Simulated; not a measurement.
## Worked example: self-consistent single point of TiB (P1, 8 atoms in the cell) in the unnamed code

Computed with PBE (plane waves, PAW; the unnamed code).

Input as run:

Input for the unnamed code:
```yaml
# TiB
crystal:
  lattice:
    - [4.37821900, 0.00000000, 0.00000000]
    - [0.00000000, 4.37821900, 0.00000000]
    - [0.00000000, 0.00000000, 4.37821900]
  atoms:
    - { symbol: Ti, position: [0.13795100, 0.10982300, 0.12398600] }
    - { symbol: Ti, position: [0.61994500, 0.34287800, 0.85396100] }
    - { symbol: Ti, position: [0.87604300, 0.64639400, 0.37524400] }
    - { symbol: Ti, position: [0.35794300, 0.86983400, 0.63764700] }
    - { symbol: B, position: [0.83628200, 0.84994400, 0.82679900] }
    - { symbol: B, position: [0.34391300, 0.67592200, 0.14804200] }
    - { symbol: B, position: [0.17248900, 0.34018600, 0.67789800] }
    - { symbol: B, position: [0.65543200, 0.16501900, 0.35642400] }
basis:
  ecutwfc: 420.0
kpoints:
  mp_grid: { grid: [5, 5, 5] }
hamiltonian:
  xc: pbe
  pseudopotentials: { kind: paw }
scf:
  occupations: { method: fermi_dirac, width: 0.1 }
output:
  forces: true
  eigenvalues: true
  stress: true
```

The program printed (abridged):

```
WARN dft: RAYON_NUM_THREADS=1 ignored (pool sized by the plan → 1); use --threads N
Pseudopotentials: kind: paw
Pseudopotential: Ti, paw, valence charge 12
Pseudopotential: B, paw, valence charge 3
Crystal: 8 atoms, lattice volume = 83.925 Å³
Basis set: ecut = 420 eV, 1647 PW (Γ), exchange–correlation on 60×60×60 points (8 copies of the dense FFT grid, shifted against one another)
Bands: 38, of which v1, the nominal top of the filled ones, is band 30 counted from 1 (29 counted from 0)
Symmetry: 1 space group operations
Space group: P1 (ITA 1), of the structure as read, at distance tolerance 4.4e-5 Å
k-points: 63 of 125 (time reversal used)
Initial density: superposition of atomic densities (neutral atoms: chi_scale 0, normalization atom), corrected by the library's trained network
Initial wavefunctions: pseudopotential atomic-orbital guess
Eigensolver: davidson
Functional: x = pbe(κ = 0.804, μ = 0.2195149727645171), c = pbe(β = 0.06672455060314922)
SCF iter   1: F=—  HF=-10619.145819 eV  |F-HF|=—  |Δ(HF+E_count)|=         —  Δρ=1.28e-2  dr2=1.73e-1  ethr=1.77e-3  ⟨swp⟩=4.0  Hψ=9197  notcnv=0
all-band conjugate gradients solve this SCF's bands
preconditioner: auto → Kerker (q_TF=auto, 2.580 Å⁻¹)
SCF iter   2: F=—  HF=-10619.121551 eV  |F-HF|=—  |Δ(HF+E_count)|=   2.43e-2  Δρ=5.56e-3  dr2=3.16e-2  ethr=2.89e-4  ⟨swp⟩=2.0  Hψ=3218  notcnv=0
SCF iter   3: F=—  HF=-10619.116510 eV  |F-HF|=—  |Δ(HF+E_count)|=   5.04e-3  Δρ=1.20e-3  dr2=1.23e-3  ethr=5.26e-5  ⟨swp⟩=2.0  Hψ=3000  notcnv=0
SCF iter   4: F=—  HF=-10619.116414 eV  |F-HF|=—  |Δ(HF+E_count)|=   9.62e-5  Δρ=2.92e-4  dr2=7.49e-5  ethr=2.06e-6  ⟨swp⟩=2.0  Hψ=3256  notcnv=0
SCF iter   5: F=—  HF=-10619.116399 eV  |F-HF|=—  |Δ(HF+E_count)|=   1.51e-5  Δρ=4.82e-5  dr2=1.92e-6  ethr=1.25e-7  ⟨swp⟩=2.0  Hψ=3175  notcnv=0
SCF iter   6: F=—  HF=-10619.116399 eV  |F-HF|=—  |Δ(HF+E_count)|=   3.50e-9  Δρ=1.41e-5  dr2=1.34e-7  ethr=3.21e-9  ⟨swp⟩=3.0  Hψ=4632  notcnv=0
SCF iter   7: F=-10619.116399 eV  HF=-10619.116399 eV  |F-HF|=1.15e-9  |Δ(HF+E_count)|=   6.63e-9  Δρ=3.20e-6  dr2=6.22e-9  ethr=1.67e-10  ⟨swp⟩=5.0  Hψ=7452  notcnv=0
SCF 1 converged in 7 iterations: F = -10619.116399 eV  dr2 = 6.22e-9
SCF converged after 7 iterations
Free energy (F): -10619.116399 eV
Harris-Foulkes:  -10619.116399 eV  (|F-HF|=1.15e-9)
Internal energy: -10618.845528 eV  (E = F + TS)
E sigma→0 (E₀):  -10618.980963 eV
Entropy (-TS):   -0.270870 eV (-33.859 meV/atom)
Fermi energy:    14.238243 eV
--- Per-component energies (eV) ---
  E_band       = -454.243986
  E_kinetic    = 1300.824130
  E_local      = -3340.808957  (includes V_loc(G=0)·N_el)
  E_nonlocal   = 83.667113
  E_hartree    = 1425.706838
  E_xc         = -524.739291
  E_vxc        = -649.188258  (∫ρ·V_xc dr)
  E_paw        = -4508.429918  (= ΣΔE_a)
  E_vpaw       = -700.152774  (= ΣTr[D̂ρ^β])
  E_aug_tail   = 0.000457  (compensation charges beyond the density's cutoff)
  E_ewald      = -5055.065900
  E_smearing   = -0.270870  (= −TS)
  E_closure    = 0.000000  (closes the sum)
  Σ components = -10619.116399   (vs F -10619.116399, Δ=0.00e0)
--- Forces (eV/Å), atoms counted from 1 ---
  atom   1  Ti     0.18945019     3.17768752     2.36543849
  atom   2  Ti     2.84253953     0.45400366     0.25774449
  atom   3  Ti    -1.79650566    -0.40855988    -1.99130000
  atom   4  Ti    -0.80888667    -2.68498867     0.82878372
  atom   5  B     -0.30541234    -0.49614314     0.16883330
  atom   6  B      0.80714227    -1.14441784    -0.39521601
  atom   7  B     -1.21945433     0.81779140    -0.80621772
  atom   8  B      0.29113943     0.28463360    -0.42806718
  max |Σ_I F_I| component: 1.24e-5 eV/Å
--- Stress (GPa, compression-positive) ---
       25.281614       0.326554      -0.161458
        0.326556      24.946073       0.784654
       -0.161459       0.784654      25.208555
  P = ⅓ Tr σ = 25.1454 GPa (251.454 kbar)
  The stress holds the Pulay correction. Without it, at fixed plane waves, as pw.x and ABINIT print it: P = 25.0293 GPa
--- Band table (eV; the first three rows and the last of 63) ---
  k-point 0: bands = ["-41.7441", "-41.5870", "-41.4707", "-41.3966", "-18.4008", "-18.2925", "-18.1809", "-18.1441", "-18.0998", "-18.0786", "-17.8935", "-17.7921", "-17.6600", "-17.5447", "-17.5286", "-17.5078", "4.0471", "8.2168", "8.2778", [...]
  k-point 1: bands = ["-41.7320", "-41.5988", "-41.4652", "-41.4026", "-18.4253", "-18.3271", "-18.2003", "-18.1364", "-18.1036", "-17.9851", "-17.8716", "-17.7958", "-17.6532", "-17.5703", "-17.5389", "-17.5208", "4.3596", "7.4748", "8.3198", [...]
  k-point 2: bands = ["-41.7052", "-41.6251", "-41.4525", "-41.4159", "-18.4460", "-18.3842", "-18.2199", "-18.1596", "-18.0207", "-17.9034", "-17.8575", "-17.7747", "-17.6463", "-17.6164", "-17.5597", "-17.5481", "5.2165", "6.3981", "8.4829", [...]
  k-point 62: bands = ["-41.6943", "-41.6060", "-41.4960", "-41.4027", "-18.4895", "-18.3138", "-18.2006", "-18.1506", "-18.0718", "-18.0204", "-17.8621", "-17.7185", "-17.6877", "-17.6317", "-17.5157", "-17.4807", "5.7391", "6.7943", "8.1474", [...]
```

The run converged in 7 iterations.

The starting cell was generated: these elements placed on a structure prototype, without a prior relaxation; it need not be a known phase or ordering of this composition. Its atoms were displaced at random. Spin polarisation is off. With a pressure of about 25 GPa the cell is away from its equilibrium volume at this level. Forces in this geometry exceed 1 eV/Å. The unnamed code's pressure includes its estimate of the finite-basis (Pulay) stress.
